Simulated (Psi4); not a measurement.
C$_{3}$H$_{6}$BCl (SMILES C=CCBCl), singlet, at a GFN2-xTB geometry; MP2/def2-TZVPPD in Psi4 1.11.

Here is a job for Psi4.
```
memory 2 GB

molecule {
0 1
B    -0.43540231    0.46631079    0.66825006
C     0.27569274   -0.81387082    0.06276652
C    -0.60676090   -1.63728032   -0.82526294
C    -0.36696279   -1.87214052   -2.10135996
H     0.56865234   -1.44109099    0.91486961
H     1.19948980   -0.56683833   -0.46468947
H    -1.49619761   -2.03452043   -0.35436408
H     0.50981560   -1.48504291   -2.59463229
H    -1.03237070   -2.46167842   -2.70823206
Cl    0.48271811    1.82945447    1.06902261
H    -1.59040021    0.49664126    0.87555183
}

set {
  basis def2-tzvppd
  freeze_core true
}

energy('mp2')
print_variables()
```

Question: Write the output that Psi4 gives for this input, abridged.

Answer: 
```
    SCF Algorithm Type (re)set to DF.

   => Loading Basis Set <=

    Name: DEF2-TZVPPD
    Role: ORBITAL
    Keyword: BASIS

         ---------------------------------------------------------
                                   SCF
               by Justin Turney, Rob Parrish, Andy Simmonett
                          and Daniel G. A. Smith
                              RHF Reference
         ---------------------------------------------------------

  ==> Geometry <==

    Molecular point group: c1
    Full point group: C1

    Geometry (in Angstrom), charge = 0, multiplicity = 1:

       Center              X                  Y                   Z               Mass
    ------------   -----------------  -----------------  -----------------  -----------------
         B           -0.456473949431     0.356375989620     0.599999124202    11.009305360000
         C            0.254621100569    -0.923805620380    -0.005484415798    12.000000000000
         C           -0.627832539431    -1.747215120380    -0.893513875798    12.000000000000
         C           -0.388034429431    -1.982075320380    -2.169610895798    12.000000000000
         H            0.547580700569    -1.551025790380     0.846618674202     1.007825032230
         H            1.178418160569    -0.676773130380    -0.532940405798     1.007825032230
         H           -1.517269249431    -2.144455230380    -0.422615015798     1.007825032230
         H            0.488743960569    -1.594977710380    -2.662883225798     1.007825032230
         H           -1.053442339431    -2.571613220380    -2.776482995798     1.007825032230
         CL           0.461646470569     1.719519669620     1.000771674202    34.968852682000
         H           -1.611471849431     0.386706459620     0.807300894202     1.007825032230

  Running in c1 symmetry.

  Rotational constants: A =      0.54363  B =      0.04910  C =      0.04805 [cm^-1]
  Rotational constants: A =  16297.58863  B =   1471.93580  C =   1440.58106 [MHz]
  Nuclear repulsion =  180.493407088137758

  Charge       = 0
  Multiplicity = 1
  Electrons    = 46
  Nalpha       = 23
  Nbeta        = 23

  ==> Algorithm <==

  SCF Algorithm Type is DF.
  DIIS enabled.
  MOM disabled.
  Fractional occupation disabled.
  Guess Type is SAD.
  Energy threshold   = 1.00e-08
  Density threshold  = 1.00e-08
  Integral threshold = 1.00e-12

  ==> Primary Basis <==

  Basis Set: DEF2-TZVPPD
    Blend: DEF2-TZVPPD
    Number of shells: 111
    Number of basis functions: 301
    Number of Cartesian functions: 338
    Spherical Harmonics?: true
    Max angular momentum: 3

   => Loading Basis Set <=

    Name: (DEF2-TZVPPD AUX)
    Role: JKFIT
    Keyword: DF_BASIS_SCF

  ==> Integral Setup <==

  SCF_SUBTYPE=INCORE selected. In-core MEM_DF algorithm will be used.
  Using in-core AOs.

  ==> MemDFJK: Density-Fitted J/K Matrices <==

    J tasked:                   Yes
    K tasked:                   Yes
    wK tasked:                   No
    Algorithm:                 Core
    Schwarz Cutoff:           1E-12
    Mask sparsity (%):       4.9801
    Fitting Condition:        1E-10

   => Auxiliary Basis Set <=

  Basis Set: (DEF2-TZVPPD AUX)
    Blend: DEF2-UNIVERSAL-JKFIT
    Number of shells: 174
    Number of basis functions: 536
    Number of Cartesian functions: 631
    Spherical Harmonics?: true
    Max angular momentum: 4

  Minimum eigenvalue in the overlap matrix is 5.8519659245E-06.
  Reciprocal condition number of the overlap matrix is 4.2144111247E-07.
    Using symmetric orthogonalization.

  ==> Pre-Iterations <==

  SCF Guess: Superposition of Atomic Densities via on-the-fly atomic UHF (no occupation information).

   -------------------------
    Irrep   Nso     Nmo
   -------------------------
     A        301     301
   -------------------------
    Total     301     301
   -------------------------

  ==> Iterations <==

                           Total Energy        Delta E     RMS |[F,P]|

[...]
  Energy and wave function converged.

  ==> Post-Iterations <==

    Orbital Energies [Eh]
    ---------------------

    Doubly Occupied:

[...]
    Virtual:

[...]
    Final Occupation by Irrep:
              A
    DOCC [    23 ]
    NA   [    23 ]
    NB   [    23 ]

  @DF-RHF Final Energy:  -601.36148012452293

   => Energetics <=

    Nuclear Repulsion Energy =            180.4934070881377579
    One-Electron Energy =               -1183.5718933491962161
    Two-Electron Energy =                 401.7170061365355309
    Total Energy =                       -601.3614801245230410

Computation Completed

Properties will be evaluated at   0.000000,   0.000000,   0.000000 [a0]

Properties computed using the SCF density matrix

 Multipole Moments:

 ------------------------------------------------------------------------------------
     Multipole            Electronic (a.u.)      Nuclear  (a.u.)        Total (a.u.)
 ------------------------------------------------------------------------------------

 L = 1.  Multiply by 2.5417464519 to convert [e a0] to [Debye]
 Dipole X            :          1.7594496           -1.8317032           -0.0722535
 Dipole Y            :          9.2261009           -9.5563463           -0.3302454
 Dipole Z            :          5.9508670           -5.9328766            0.0179903
 Magnitude           :                                                    0.3385355

 ------------------------------------------------------------------------------------

  //>>>>>>>>>>>>>>>>>>>>>>>>>>>>>>>>>>>//
  //               DFMP2               //
  //<<<<<<<<<<<<<<<<<<<<<<<<<<<<<<<<<<<//

   => Loading Basis Set <=

    Name: (DEF2-TZVPPD AUX)
    Role: RIFIT
    Keyword: DF_BASIS_MP2

	 --------------------------------------------------------
	                          DF-MP2
	      2nd-Order Density-Fitted Moller-Plesset Theory

	        Rob Parrish, Justin Turney, Andy Simmonett,
	           Ed Hohenstein, and C. David Sherrill
	 --------------------------------------------------------

   => Auxiliary Basis Set <=

  Basis Set: (DEF2-TZVPPD AUX)
    Blend: DEF2-TZVPPD-RI
    Number of shells: 219
    Number of basis functions: 741
    Number of Cartesian functions: 907
    Spherical Harmonics?: true
    Max angular momentum: 4

	 --------------------------------------------------------
	                 NBF =   301, NAUX =   741
	 --------------------------------------------------------
	   CLASS    FOCC     OCC    AOCC    AVIR     VIR    FVIR
	   PAIRS       9      23      14     278     278       0
	 --------------------------------------------------------

	-----------------------------------------------------------
	 ==================> DF-MP2 Energies <====================
	-----------------------------------------------------------
	 Reference Energy          =    -601.3614801245229273 [Eh]
	 Singles Energy            =      -0.0000000000000000 [Eh]
	 Same-Spin Energy          =      -0.1808368581905360 [Eh]
	 Opposite-Spin Energy      =      -0.6042291133188908 [Eh]
	 Correlation Energy        =      -0.7850659715094268 [Eh]
	 Total Energy              =    -602.1465460960323526 [Eh]
	-----------------------------------------------------------
	 ================> DF-SCS-MP2 Energies <==================
	-----------------------------------------------------------
	 SCS Same-Spin Scale       =       0.3333333333333333 [-]
	 SCS Opposite-Spin Scale   =       1.2000000000000000 [-]
	 SCS Same-Spin Energy      =      -0.0602789527301787 [Eh]
	 SCS Opposite-Spin Energy  =      -0.7250749359826690 [Eh]
	 SCS Correlation Energy    =      -0.7853538887128477 [Eh]
	 SCS Total Energy          =    -602.1468340132357753 [Eh]
	-----------------------------------------------------------

  Variable Map:
  ----------------------------------------------------------------------------
[...]
  Array Variable Map:
  ----------------------------------------------------------------------------
[...]
[...]
```
